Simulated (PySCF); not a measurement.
Gas-phase reaction: 4 SiHF₂ + F → SiH₄ + 3 SiF₃

Method: PySCF energies (xtb for GFN2) plus ideal-gas RRHO corrections (1 bar). † marks an energy on the PBE0/def2-TZVP geometry and frequencies; other levels use their own. CCSD(T) freezes the core. 6-31G* has spherical d functions here. Open shells (unrestricted): SiHF₂ (multiplicity 2), F (multiplicity 2, electronic degeneracy 6), SiF₃ (multiplicity 2); the rest are closed-shell singlets. GFN2 has no spin-polarisation term. Spin-orbit splitting is ignored; it lowers the true energy and changes the entropy of F. SiHF₂: computed as isolated molecules; such fragments, hydroxides, amides, oligomers or adducts are transient or little studied in the gas. CCSD(T) isn't extrapolated to the basis-set limit; its ΔH°(298 K) is -628.6 kJ in def2-SVP and -673.1 kJ in def2-TZVPP. The harmonic model lacks anharmonicity and excited electronic states, which grow with temperature; levels with a mode under 35 cm⁻¹ are left out.

ΔH° and ΔS° at 298 K: CCSD(T)/def2-TZVPP† -673 kJ, -195 J/K; GFN2-xTB -490 kJ, -191 J/K; HF/6-31G* -516 kJ, -196 J/K; HF/def2-TZVP† -521 kJ, -195 J/K; M06-2X/def2-TZVP† -680 kJ, -195 J/K; PBE0/def2-QZVP† -653 kJ, -195 J/K.

### Question
With the heat capacities included, give log10 K (1 bar) at 500, 600, 800, 1200, 2000 K from CCSD(T)/def2-TZVPP†, GFN2-xTB, HF/6-31G*, HF/def2-TZVP†, M06-2X/def2-TZVP†, PBE0/def2-QZVP†.

### Answer
```csv
T (K),CCSD(T)/def2-TZVPP†,GFN2-xTB,HF/6-31G*,HF/def2-TZVP†,M06-2X/def2-TZVP†,PBE0/def2-QZVP†
500,60.1,41.1,43.6,44.3,60.8,58.1
600,48.4,32.6,34.7,35.2,49.0,46.7
800,33.7,21.9,23.4,23.8,34.2,32.4
1200,19.1,11.2,12.2,12.5,19.4,18.2
2000,7.4,2.7,3.3,3.4,7.5,6.9
```
